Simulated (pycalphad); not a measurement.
CALPHAD calculation (pycalphad, COST 507 light-alloy database (1999)), 1 atm. These are 1990s assessments: newer ones move some temperatures and phases. Amounts are mole fractions of atoms.

Q: Give the equilibrium state of Zn-21.88Mg (wt.%) at 437 °C.

A: LAVES_C14, fraction 0.682, with 16.0 Mg wt.%; LIQUID, fraction 0.318, with 38.2 Mg wt.%.

Q: Give the equilibrium state of Zn-21.88Mg (wt.%) at 257 °C.

A: 
```
T = 530.00 K, P = 101325 Pa, N = 1 mol of atoms
G = -30903 J/mol, H = -4247 J/mol, S = 50.29 J/(mol K)  (SER reference)
chemical potentials (J/mol): Zn -39485, Mg -19514
phase             fraction      x(Zn)      x(Mg)
MG2ZN3              0.6288     0.6000     0.4000
MGZN                0.3712     0.5200     0.4800
```

Database names, with the compositions (at.%) that they take in these runs: LAVES_C14: Zn 66 Mg 34; MG2ZN3: Zn 60 Mg 40; MGZN: Zn 52 Mg 48.
